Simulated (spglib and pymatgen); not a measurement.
Space group P6₃/mmc (No. 194); a = b = 4.3500 Å, c = 7.3501 Å, α = β = 90.00°, γ = 120.00°

```csv
atom,site,symmetry,x,y,z
Y,2a,-3m.,0.0000,0.0000,0.0000
Zn,2d,-6m2,0.6667,0.3333,0.2500
Ga,2c,-6m2,0.3333,0.6667,0.2500
```

**Question.** Expand the sites to the full conventional cell.

**Answer.** 6 atoms, in fractional coordinates:

```tsv
atom	x	y	z
Y	0.0000	0.0000	0.0000
Y	0.0000	0.0000	0.5000
Zn	0.3333	0.6667	0.7500
Zn	0.6667	0.3333	0.2500
Ga	0.3333	0.6667	0.2500
Ga	0.6667	0.3333	0.7500
```

Structure: Materials Project mp-1071737, relaxed with DFT. Analysis: spglib and pymatgen, 0.01 Å.
